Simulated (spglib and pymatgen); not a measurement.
Simulated powder pattern, Co Kα, λ = 1.79026 Å (kinematic, ideal powder, no thermal factors, no anomalous dispersion; the 14 strongest lines at most, above 1 %, up to 2θ = 90°):

```tsv
2θ (°)	I/Imax (%)
27.39	42
27.55	59
29.70	81
31.04	100
31.23	86
31.71	95
40.84	22
48.51	57
48.82	29
53.12	34
53.68	29
54.43	33
57.51	22
58.34	24
```

Question: Which structure gives this pattern?
(A) GaTeI7, Pc (No. 7), a = 7.4153 Å, b = 7.2758 Å, c = 16.5313 Å, α = γ = 90.00°, β = 103.36°
(B) LiInI4, P2₁/c (No. 14), a = 8.3432 Å, b = 7.6436 Å, c = 15.2258 Å, α = γ = 90.00°, β = 92.82°
(C) LiGaI4, P2₁/c (No. 14), a = 8.1153 Å, b = 7.5627 Å, c = 14.9375 Å, α = γ = 90.00°, β = 92.73°
(D) KGaI4, P2₁/c (No. 14), a = 8.3204 Å, b = 8.0376 Å, c = 16.2976 Å, α = γ = 90.00°, β = 95.46°

Answer: C, LiGaI4, P2₁/c (No. 14), a = 8.1153 Å, b = 7.5627 Å, c = 14.9375 Å, α = γ = 90.00°, β = 92.73°

Other candidates: LiInI4, DFT-relaxed, Materials Project mp-541001; GaTeI7, DFT-relaxed, Materials Project mp-29541; KGaI4, DFT-relaxed, Materials Project mp-29402.

Structure: Materials Project mp-567967, relaxed with DFT. Analysis: spglib and pymatgen, 0.01 Å.
